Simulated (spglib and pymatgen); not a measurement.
Space group P-62m (No. 189); a = b = 8.223 Å, c = 3.919 Å, α = β = 90.00°, γ = 120.00°

```json
[
 {"atom": "Er", "site": "3g", "symmetry": "m2m", "x": "0.6042", "y": "0.6042", "z": "0.5000"},
 {"atom": "Er", "site": "3f", "symmetry": "m2m", "x": "0.2341", "y": "0.2341", "z": "0.0000"},
 {"atom": "Co", "site": "1b", "symmetry": "-62m", "x": "0.0000", "y": "0.0000", "z": "0.5000"},
 {"atom": "Te", "site": "2c", "symmetry": "-6..", "x": "0.3333", "y": "0.6667", "z": "0.0000"}
]
```

**Question.** List all atoms of the conventional cell.

**Answer.** 9 atoms, in fractional coordinates:

```json
[
 {"atom": "Er", "x": "0.0000", "y": "0.3958", "z": "0.5000"},
 {"atom": "Er", "x": "0.3958", "y": "0.0000", "z": "0.5000"},
 {"atom": "Er", "x": "0.6042", "y": "0.6042", "z": "0.5000"},
 {"atom": "Er", "x": "0.0000", "y": "0.7659", "z": "0.0000"},
 {"atom": "Er", "x": "0.2341", "y": "0.2341", "z": "0.0000"},
 {"atom": "Er", "x": "0.7659", "y": "0.0000", "z": "0.0000"},
 {"atom": "Co", "x": "0.0000", "y": "0.0000", "z": "0.5000"},
 {"atom": "Te", "x": "0.3333", "y": "0.6667", "z": "0.0000"},
 {"atom": "Te", "x": "0.6667", "y": "0.3333", "z": "0.0000"}
]
```

Coordinates from mp-1079725 of the Materials Project (computed, not measured). By spglib and pymatgen, symprec 0.01 Å.
